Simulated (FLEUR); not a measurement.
## Magnetic state of NdTl from several starts

Wanted: the moments of NdTl and the energy of each order that was tried.

Calculated with FLEUR MaX-R8.1; PBE with U = 6 eV on Nd f; all-electron FLAPW, Dirac cores, scalar-relativistic bands.

### 1. Starting point

The structure is cubic, space group Pm-3m (No. 221). Conventional cell: a = 3.848 Å, b = 3.848 Å, c = 3.848 Å, α = 90.00°, β = 90.00°, γ = 90.00°. Nearest to Nd lie 8 Tl at 3.33 Å. Tl has 8 Nd at 3.33 Å nearest. Farther neighbours are not listed.

Coordinates:

```cif
data_structure
_symmetry_space_group_name_H-M 'P 1'
_symmetry_Int_Tables_number 1
_cell_length_a 3.8480
_cell_length_b 3.8480
_cell_length_c 3.8480
_cell_angle_alpha 90.000
_cell_angle_beta 90.000
_cell_angle_gamma 90.000
_cell_volume 56.98
loop_
_atom_site_label
_atom_site_type_symbol
_atom_site_fract_x
_atom_site_fract_y
_atom_site_fract_z
_atom_site_occupancy
Nd1 Nd 0.00000 0.00000 0.00000 1
Tl2 Tl 0.50000 0.50000 0.50000 1
```

### 2. Order 1, typed as ferro +

The parallel start comes first: it shows whether parallel moments hold. The U counters the self-interaction that shrinks the moments of a localised shell.

The file n_mmp_mat seeds the f occupations with whole cubic orbitals by Hund's first rule, so that the U acts from the first pass. inpgen writes inp.xml from crystal.txt; cutoffs, mixing, functional, smearing and local orbitals are then set in the file. The k list default-1 (kpts.xml, not shown) is a Γ-centred 6×6×6 mesh; where the ranks do not divide the number of points, some are split in two of half the weight.

File inp.xml:

```
<?xml version="1.0" encoding="UTF-8" standalone="no"?>
<fleurInput fleurInputVersion="0.39">
   <comment>
      NdTl
   </comment>
   <calculationSetup>
      <cutoffs Kmax="3.6" Gmax="10.8" GmaxXC="10.8" numbands="0"/>
      <scfLoop itmax="130" minDistance="0.0001" maxIterBroyd="15" imix="Anderson" alpha="0.05" precondParam="0.0" spinf="2.0" sdNocoIR="T"/>
      <coreElectrons ctail="T" frcor="F" kcrel="0" coretail_lmax="0"/>
      <xcFunctional name="pbe" relativisticCorrections="F"/>
      <magnetism jspins="2"/>
      <soc l_soc="F" theta="0.0" phi="0.0" spav="F"/>
      <expertModes spex="0" secvar="F"/>
      <geometryOptimization l_f="F" forcealpha="1.0" forcemix="BFGS" epsdisp="0.00001" epsforce="0.00001"/>
      <ldaU l_linMix="F" mixParam="0.05" spinf="1.0"/>
   </calculationSetup>
   <cell>
      <bzIntegration valenceElectrons="27.0" mode="hist" fermiSmearingEnergy="0.00293995">
         <kPointListSelection listName="default-1"/>
         <xi:include xmlns:xi="http://www.w3.org/2001/XInclude" href="kpts.xml"> </xi:include>
      </bzIntegration>
      <xi:include xmlns:xi="http://www.w3.org/2001/XInclude" href="sym.xml"> </xi:include>
      <bulkLattice scale="1.0">
         <bravaisMatrix>
            <row-1>    7.2716661274607990     0.0000000000000000     0.0000000000000000</row-1>
            <row-2>    0.0000000000000000     7.2716661274607990     0.0000000000000000</row-2>
            <row-3>    0.0000000000000000     0.0000000000000000     7.2716661274607990</row-3>
         </bravaisMatrix>
      </bulkLattice>
   </cell>
   <atomSpecies>
      <species name="Neodymium 3.000" element="Nd" atomicNumber="60">
         <mtSphere radius="2.8" gridPoints="925" logIncrement="0.014"/>
         <atomicCutoffs lmax="10" lnonsphr="8"/>
         <electronConfig flipSpins="F">
            <coreConfig>(1s1/2) (2s1/2) (2p1/2) (2p3/2) (3s1/2) (3p1/2) (3p3/2) (4s1/2) (3d3/2) (3d5/2) (4p1/2) (4p3/2) (4d3/2) (4d5/2)</coreConfig>
            <valenceConfig>(5s1/2) (5p1/2) (5p3/2) (6s1/2) (4f5/2) (4f7/2)</valenceConfig>
            <stateOccupation state="(4f5/2)" spinUp="1.2142857142857" spinDown="0.5"/>
            <stateOccupation state="(4f7/2)" spinUp="2.2857142857143" spinDown="0.0"/>
         </electronConfig>
         <energyParameters s="6" p="6" d="5" f="4"/>
         <ldaU l="3" U="6.0" J="0.0" l_amf="F"/>
         <lo type="SCLO" l="0" n="5" eDeriv="0"/>
         <lo type="SCLO" l="1" n="5" eDeriv="0"/>
      </species>
      <species name="Thallium (Tl)" element="Tl" atomicNumber="81">
         <mtSphere radius="2.8" gridPoints="925" logIncrement="0.015"/>
         <atomicCutoffs lmax="10" lnonsphr="8"/>
         <electronConfig flipSpins="F">
            <coreConfig>(1s1/2) (2s1/2) (2p1/2) (2p3/2) (3s1/2) (3p1/2) (3p3/2) (4s1/2) (3d3/2) (3d5/2) (4p1/2) (4p3/2) (5s1/2) (4d3/2) (4d5/2) (4f5/2) (4f7/2) (5p1/2) (5p3/2)</coreConfig>
            <valenceConfig>(6s1/2) (5d3/2) (5d5/2) (6p1/2) (6p3/2)</valenceConfig>
            <stateOccupation state="(6p1/2)" spinUp="0.166667" spinDown="0.166667"/>
            <stateOccupation state="(6p3/2)" spinUp="0.333333" spinDown="0.333333"/>
         </electronConfig>
         <energyParameters s="6" p="6" d="6" f="5"/>
         <lo type="SCLO" l="2" n="5" eDeriv="0"/>
      </species>
   </atomSpecies>
   <atomGroups>
      <atomGroup species="Neodymium 3.000">
         <relPos label="                   1">.0000000000 .0000000000 .0000000000</relPos>
         <force calculate="T" relaxXYZ="TTT"/>
      </atomGroup>
      <atomGroup species="Thallium (Tl)">
         <relPos label="                   2">1.000/2.000 1.000/2.000 1.000/2.000</relPos>
         <force calculate="T" relaxXYZ="TTT"/>
      </atomGroup>
   </atomGroups>
   <output dos="F" band="F" slice="F">
      <bandDOS minEnergy="-.5*Htr" maxEnergy="0.5*Htr" sigma="0.015" storeEVData="T"/>
      <plotting iplot="0" polar="F">
         <plot TwoD="T" vec1="  1.0  0.0  0.0" vec2="  0.0  1.0  0.0" vec3="  0.0  0.0  1.0" zero="  0.0  0.0  0.0" file="plot"/>
      </plotting>
      <moessbauerParams electricFieldGradient="F" isomerShift="F" coreHyperfine="F" valenceHyperfine="F"/>
   </output>
</fleurInput>
```

File crystal.txt:

```
NdTl
&input film=F cartesian=F /
3.84800000000  0.00000000000  0.00000000000
0.00000000000  3.84800000000  0.00000000000
0.00000000000  0.00000000000  3.84800000000
1.8897261246
1.0 1.0 1.0

2
60 0.00000000000  0.00000000000  0.00000000000 : 3.000
81 0.50000000000  0.50000000000  0.50000000000

&kpt div1=6 div2=6 div3=6 gamma=T /
```

The run is started by

```sh
OMP_NUM_THREADS=1 inpgen -f crystal.txt > inpgen.log  # inp.xml is then edited as shown
OMP_NUM_THREADS=1 mpirun -n 4 fleur_MPI > fleur.log
```

Output:

```text
Welcome to FLEUR        (www.flapw.de)
      MaX-Release 8.1          (www.max-centre.eu)

 ========== k-point set info ==========
 Selected k-point list: default-1
 k-point list type: mesh
 6 x 6 x 6
 Number of k points: 20

 ------------Calculation Setup---------------------------
 Number of MPI-tasks      :            4
 Number of PE/node        :            4
 Number of OMP-threads    :            1
 k-points in parallel     :            4
 pe's per k-point         :            1
 No of k-point loops      :            5
 Eigenvalue solver        :       lapack
 Number of basis functions:          340
 Approximate size of matrices (H+S) per k-point:         0.002 GB
 --------------------------------------------------------
 Iteration:     1   Distance:      31.34198800 me/bohr^3
 Iteration:     2   Distance:      29.42478303 me/bohr^3
 Iteration:     3   Distance:      24.78660225 me/bohr^3
 Iteration:     4   Distance:      56.90161211 me/bohr^3
 Iteration:     5   Distance:      59.35296261 me/bohr^3
 Iteration:     6   Distance:      63.73866865 me/bohr^3
 Iteration:     7   Distance:       5.74314369 me/bohr^3
 Iteration:     8   Distance:       4.28103156 me/bohr^3
 Iteration:     9   Distance:       2.31949695 me/bohr^3
 Iteration:    10   Distance:       1.65076808 me/bohr^3
 Iteration:    11   Distance:       1.37353981 me/bohr^3
 Iteration:    12   Distance:       1.36719590 me/bohr^3
 Iteration:    13   Distance:       1.26110315 me/bohr^3
 Iteration:    14   Distance:       1.18349571 me/bohr^3
 Iteration:    15   Distance:       1.15802157 me/bohr^3
 Iteration:    16   Distance:       1.06952880 me/bohr^3
 Iteration:    17   Distance:       0.76902222 me/bohr^3
 Iteration:    18   Distance:       0.26192986 me/bohr^3
 Iteration:    19   Distance:       0.14643415 me/bohr^3
 Iteration:    20   Distance:       0.05728099 me/bohr^3
 Iteration:    21   Distance:       0.04055206 me/bohr^3
 Iteration:    22   Distance:       0.00996552 me/bohr^3
 Iteration:    23   Distance:       0.00392177 me/bohr^3
 Iteration:    24   Distance:       0.00408918 me/bohr^3
 Iteration:    25   Distance:       0.00240940 me/bohr^3
 Iteration:    26   Distance:       0.00129688 me/bohr^3
 Iteration:    27   Distance:       0.00165362 me/bohr^3
 Iteration:    28   Distance:       0.00045385 me/bohr^3
 Iteration:    29   Distance:       0.00006191 me/bohr^3

 ********************************************************************
 Run finished successfully
 Stop message:
   all done
 ********************************************************************

--- out.xml (last complete iteration) ---
<iteration numberForCurrentRun="   29" overallNumber="   29">
         [... left out ...]
         <bandgap value="0.0013373390" units="eV"/>
         <sumValenceSingleParticleEnergies value="-3.1560798993" units="Htr"/>
         <FermiEnergy value="0.3445208572" units="Htr"/>
         <valenceDensity>
            <mtCharges spin="1">
               <mtCharge atomType="1" total="7.4694786" s="1.0565317" p="2.9126659" d="0.5062766" f="2.9927664"/>
               <mtCharge atomType="2" total="5.9114946" s="0.6130354" p="0.4229951" d="4.8673255" f="0.0065426"/>
            </mtCharges>
            <mtCharges spin="2">
               <mtCharge atomType="1" total="4.3240942" s="1.0482121" p="2.8958972" d="0.3560881" f="0.0227065"/>
               <mtCharge atomType="2" total="5.9093581" s="0.6157341" p="0.4247496" d="4.8640049" f="0.0037051"/>
            </mtCharges>
            <spinDependentCharge spin="1" total="15.1519578" interstitial="1.7709846" mtSpheres="13.3809732"/>
            <spinDependentCharge spin="2" total="11.8480422" interstitial="1.6145898" mtSpheres="10.2334524"/>
            <totalCharge value="27.0000000000"/>
         </valenceDensity>
         [... left out ...]
         <allElectronCharges>
            <spinDependentCharge spin="1" total="72.1519578" interstitial="1.7720453" mtSpheres="70.3799126"/>
            <spinDependentCharge spin="2" total="68.8480422" interstitial="1.6156542" mtSpheres="67.2323880"/>
            <totalCharge value="140.9999999720"/>
         </allElectronCharges>
         <magneticMomentsInMTSpheres units="muBohr">
            <globalMagMoment atomType="1" vec="0.00000   0.00000   3.14539"/>
            <localMagMoment atomType="1" vec="0.00000   0.00000   3.14539"/>
            <globalMagMoment atomType="2" vec="0.00000   0.00000   0.00214"/>
            <localMagMoment atomType="2" vec="0.00000   0.00000   0.00214"/>
         </magneticMomentsInMTSpheres>
         <moessbauerParams unitsHFF="kG" unitsIS="e/bohr^3" unitsEFG="Htr/bohr^2">
         </moessbauerParams>
         <totalEnergy value="   -29918.9826820123" units="Htr">
            <sumOfEigenvalues value="   -18455.9420091629">
               <coreElectrons value="-18452.7859292637"/>
               <valenceElectrons value="-3.1560798993"/>
            </sumOfEigenvalues>
            <densityCoulombPotentialIntegral value="-51570.2237427235"/>
            <densityEffectivePotentialIntegral value="-52361.8189435931"/>
            <chargeDenXCDenIntegral value="-605.2224142206"/>
            <FockExchangeEnergyValence value="0.0000000000"/>
            <FockExchangeEnergyCore value="0.0000000000"/>
            <atomTypeDependentContributions atomType="1">
               <electronNucleiInteractionDifferentMTs value="11743.8649331667"/>
               <MadelungTerm value="-31.4144581451"/>
            </atomTypeDependentContributions>
            <atomTypeDependentContributions atomType="2">
               <electronNucleiInteractionDifferentMTs value="25628.2070943822"/>
               <MadelungTerm value="-31.3627610616"/>
            </atomTypeDependentContributions>
            <dftUCorrection value="-0.3239158955"/>
            <tkbTimesEntropy value="0.0013015122"/>
            <freeEnergy value="-29918.9839835245"/>
            <extrapolationTo0K value="-29918.9833327684"/>
         </totalEnergy>
         <ldaUDensityMatrix>
            <densityMatrixFor spin="1" atomType="1" uIndex="1" l="3" U="6.00000000" J="0.00000000">
               (+0.37335,+0.00000) (+0.00000,+0.00000) (+0.00000,+0.00000) (+0.00000,+0.00000) (-0.47732,+0.00000) (+0.00000,+0.00000) (+0.00000,+0.00000)
               (+0.00000,+0.00000) (+0.50138,+0.00000) (+0.00000,+0.00000) (+0.00000,+0.00000) (+0.00000,+0.00000) (+0.48819,+0.00000) (+0.00000,+0.00000)
               (+0.00000,+0.00000) (+0.00000,+0.00000) (+0.61984,+0.00000) (+0.00000,+0.00000) (+0.00000,+0.00000) (+0.00000,+0.00000) (-0.47732,+0.00000)
               (+0.00000,+0.00000) (+0.00000,+0.00000) (+0.00000,+0.00000) (+0.00362,+0.00000) (+0.00000,+0.00000) (+0.00000,+0.00000) (+0.00000,+0.00000)
               (-0.47732,+0.00000) (+0.00000,+0.00000) (+0.00000,+0.00000) (+0.00000,+0.00000) (+0.61984,+0.00000) (+0.00000,+0.00000) (+0.00000,+0.00000)
               (+0.00000,+0.00000) (+0.48819,+0.00000) (+0.00000,+0.00000) (+0.00000,+0.00000) (+0.00000,+0.00000) (+0.50138,+0.00000) (+0.00000,+0.00000)
               (+0.00000,+0.00000) (+0.00000,+0.00000) (-0.47732,+0.00000) (+0.00000,+0.00000) (+0.00000,+0.00000) (+0.00000,+0.00000) (+0.37335,+0.00000)
            </densityMatrixFor>
            <densityMatrixFor spin="2" atomType="1" uIndex="1" l="3" U="6.00000000" J="0.00000000">
               (+0.00258,+0.00000) (+0.00000,+0.00000) (+0.00000,+0.00000) (+0.00000,+0.00000) (-0.00119,+0.00000) (+0.00000,+0.00000) (+0.00000,+0.00000)
               (+0.00000,+0.00000) (+0.00474,+0.00000) (+0.00000,+0.00000) (+0.00000,+0.00000) (+0.00000,+0.00000) (-0.00061,+0.00000) (+0.00000,+0.00000)
               (+0.00000,+0.00000) (+0.00000,+0.00000) (+0.00320,+0.00000) (+0.00000,+0.00000) (+0.00000,+0.00000) (+0.00000,+0.00000) (-0.00119,+0.00000)
               (+0.00000,+0.00000) (+0.00000,+0.00000) (+0.00000,+0.00000) (+0.00166,+0.00000) (+0.00000,+0.00000) (+0.00000,+0.00000) (+0.00000,+0.00000)
               (-0.00119,+0.00000) (+0.00000,+0.00000) (+0.00000,+0.00000) (+0.00000,+0.00000) (+0.00320,+0.00000) (+0.00000,+0.00000) (+0.00000,+0.00000)
               (+0.00000,+0.00000) (-0.00061,+0.00000) (+0.00000,+0.00000) (+0.00000,+0.00000) (+0.00000,+0.00000) (+0.00474,+0.00000) (+0.00000,+0.00000)
               (+0.00000,+0.00000) (+0.00000,+0.00000) (-0.00119,+0.00000) (+0.00000,+0.00000) (+0.00000,+0.00000) (+0.00000,+0.00000) (+0.00258,+0.00000)
            </densityMatrixFor>
         </ldaUDensityMatrix>
         <ldaUDensityMatrixConvergence>
            <distance spin="1" distance="0.000004"/>
            <distance spin="2" distance="0.000000"/>
         </ldaUDensityMatrixConvergence>
         <densityConvergence units="me/bohr^3">
            <chargeDensity spin="1" distance="0.0000530166"/>
            <chargeDensity spin="2" distance="0.0000181322"/>
            <overallChargeDensity distance="0.0000494545"/>
            <spinDensity distance="0.0000619139"/>
         </densityConvergence>
      </iteration>
```

Elapsed: 18 s, on 4 MPI ranks of Intel Xeon 6975P-C (Granite Rapids), shared host; peak memory 0.28 GiB; 73 s of CPU time.

Read from the output:

```yaml
free_energy: -814137.0293 eV
program_s_band_gap_on_this_mesh_in_a_metal_only_a_level_spacing: 0.001337 eV
magnetization: 3.304 μB
final_state: ferromagnetic
largest_moment: 3.145 μB
```

After 29 cycles the largest moment stands at 3.15 μB.

[end of part 1 of 3]

[Logs and program files are shortened in this print: banners, set-up blocks, solver, clock and traceback lines can be left out without a mark of their own.]

[Logs are printed without paths, hosts, clocks, repeated set-up lines and the standing remarks that a program may print on its own settings, such as how far it seeks lower states.]

[Hosts, paths, dates, database ids (printed as entryN), source tags and the programs' standing remarks are cut or masked in the printed files.]

[Where a cell is said to come from a database of computed structures, the database is the Materials Project.]
